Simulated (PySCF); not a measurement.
Computed properties of C₄H₇BO, SMILES CC1=CB(O)C1

C4H7BO, SMILES OB1C=C(C)C1. Geometry: PBE0-D3(BJ)/def2-SVP. This is a generated structure with no PubChem entry under its InChIKey; it may be hypothetical. The values are those of a single conformer. All values are computed for the isolated molecule unless a solvent is named; none is compared with measurement here.

**Structure.** The optimised structure has Cs symmetry. All 33 harmonic modes at PBE0-D3(BJ)/def2-SVP (PySCF) are real, so it is a minimum. With heavy atoms numbered as in [CH3:1][C:2]1=[CH:3][B:4]([OH:5])[CH2:6]1, the shortest bond between them is B4–O5 at 1.349 Å and the longest B4–C6 at 1.603 Å.

**Vibrations.** The strongest infrared lines (harmonic, unscaled, degenerate partners summed) lie at 1506 cm⁻¹ (515 km/mol, B 66 %, O 17 %, C 9 %, H 8 %), 1124 cm⁻¹ (115 km/mol, H 64 %, C 15 %, B 13 %), 612 cm⁻¹ (105 km/mol, H 83 %, O 11 %). The softest mode is at 56 cm⁻¹ and the zero-point energy is 66.5 kcal/mol.

**Electronic structure.** ωB97X/def2-TZVP (PySCF) places the frontier levels at -9.57 and 1.81 eV, a gap of 11.38 eV, and gives a dipole moment of 1.58 D and a mean polarisability of 62.6 bohr³. PBE/def2-TZVP (PySCF) at the same geometry gives -6.19 and -1.41 eV, so its gap is 6.60 eV narrower. An orbital gap is neither the optical nor the fundamental gap.

**Excitations.** TDDFT-ωB97X/def2-SVPD (PySCF) has S1 at 6.24 eV (199 nm, f = 0.000, dark); the most intense of the 10 singlets computed lies at 8.50 eV (f = 0.23). T1 (TDA) is at 4.15 eV. TDDFT-PBE/def2-SVPD (PySCF) puts S1 at 5.34 eV. No vertical singlet excitation falls in the visible range (under 3.1 eV).

**NMR.** GIAO shifts at KT2/pcSseg-1 (PySCF) (non-relativistic, atoms alike by connectivity averaged): ¹³C from 28.2 to 181.1 ppm against TMS; ¹H from 1.9 to 5.8 ppm against TMS; ¹¹B at 28.0 ppm against BF3.
